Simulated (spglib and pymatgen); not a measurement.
Cd$_{2}$GaCuTe$_{4}$ in I-42m

Space group I-42m (No. 121); a = b = 6.339 Å, c = 12.713 Å, α = β = γ = 90.00°

```json
[
 {"atom": "Cd", "site": "4d", "symmetry": "-4..", "x": "0.0000", "y": "0.5000", "z": "0.2500"},
 {"atom": "Ga", "site": "2b", "symmetry": "-42m", "x": "0.0000", "y": "0.0000", "z": "0.5000"},
 {"atom": "Cu", "site": "2a", "symmetry": "-42m", "x": "0.0000", "y": "0.0000", "z": "0.0000"},
 {"atom": "Te", "site": "8i", "symmetry": "..m", "x": "0.2534", "y": "0.2534", "z": "0.3883"}
]
```

Do the factor-group analysis of the Γ-point phonons.

Point group -42m, 8 atoms in the primitive cell, 24 modes. Γ = 2A1 + A2 + 2B1 + 5B2 + 7E. Acoustic: B2 + E. IR active: 4B2 + 6E. Raman active: 2A1 + 2B1 + 4B2 + 6E. Silent: A2. (Labels as in phonopy's character tables, standard setting.)

The structure is the DFT-relaxed one (GGA, GGA+U or r2SCAN) of Materials Project entry mp-1227008. By spglib and pymatgen, symprec 0.01 Å.
